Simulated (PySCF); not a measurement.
Gas-phase reaction: 2 SnH3Cl + 4 HCl ⇌ 2 SnCl3 + 5 H2

Computed with PySCF and rigid-rotor harmonic-oscillator thermochemistry at 1 bar. † marks an energy on the PBE0/def2-TZVP geometry and frequencies; other levels use their own. MP2 and CCSD(T) freeze the core. Open shells (unrestricted): SnCl3 (multiplicity 2); the rest are closed-shell singlets. B3LYP is the form with VWN-RPA correlation. Sn: scalar-relativistic def2 core potential, no spin-orbit coupling. SnH3Cl, SnCl3: computed as isolated molecules; such fragments, hydroxides, amides, oligomers or adducts are transient or little studied in the gas. MP2 isn't extrapolated to the basis-set limit. CCSD(T) isn't extrapolated to the basis-set limit.

| level | ΔH°(298 K), kJ |
|---|---|
| B3LYP/def2-TZVP† | ___ |
| BLYP/def2-TZVP† | -208 |
| CCSD(T)/def2-SVP† | ___ |
| HF/def2-TZVP† | -132 |
| M06-2X/def2-TZVP† | -234 |
| MP2/def2-SVP† | -108 |
| PBE/def2-SVP | ___ |
| PBE0/def2-QZVP† | ___ |
| PBE0/def2-SVP† | -114 |
| ωB97X-V/def2-TZVP† | -117 |

Task: Fill in the missing entries.

Result: 
- B3LYP/def2-TZVP†, ΔH°(298 K), kJ: -166
- CCSD(T)/def2-SVP†, ΔH°(298 K), kJ: -79
- PBE/def2-SVP, ΔH°(298 K), kJ: -170
- PBE0/def2-QZVP†, ΔH°(298 K), kJ: -125
